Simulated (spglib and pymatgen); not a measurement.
This cell was written in a non-standard basis with a shifted origin.

```yaml
crystal:
  lattice:
    - [6.19040, 7.59033, 3.21357]
    - [-7.20225, 0.43891, -4.53601]
    - [-7.86938, 2.96844, -1.37900]
  atoms:
    - { symbol: Cu, position: [0.74912, 0.18369, 0.06762] }
    - { symbol: Cu, position: [0.33245, 0.10036, 0.23429] }
    - { symbol: Cu, position: [0.83245, 0.60036, 0.23429] }
    - { symbol: Cu, position: [0.24912, 0.68369, 0.06762] }
    - { symbol: Ho, position: [0.29078, 0.39202, 0.65096] }
    - { symbol: Ho, position: [0.04078, 0.14202, 0.15096] }
    - { symbol: Ho, position: [0.54078, 0.64202, 0.15096] }
    - { symbol: Ho, position: [0.79078, 0.89202, 0.65096] }
    - { symbol: Si, position: [0.08245, 0.85036, 0.73429] }
    - { symbol: Si, position: [0.58245, 0.35036, 0.73429] }
    - { symbol: Si, position: [0.99912, 0.43369, 0.56762] }
    - { symbol: Si, position: [0.49912, 0.93369, 0.56762] }
```

Question: Find the space group, the conventional cell and the occupied Wyckoff positions.

Answer: Hexagonal, point group 6/mmm, Pearson symbol hP6; the primitive cell holds 6 atoms. Sites, in one of the equivalent choices of origin:

Space group P6₃/mmc (No. 194); a = 4.1000 Å, b = 4.1000 Å, c = 7.4720 Å, α = 90.00°, β = 90.00°, γ = 120.00°

```
atom  site  symmetry       x       y       z
----  ----  --------  ------  ------  ------
Ho      2a      -3m.  0.0000  0.0000  0.0000
Si      2d      -6m2  0.6667  0.3333  0.2500
Cu      2c      -6m2  0.3333  0.6667  0.2500
```

The structure is the DFT-relaxed one (GGA, GGA+U or r2SCAN) of Materials Project entry mp-4476. Analysis: spglib and pymatgen, 0.01 Å.
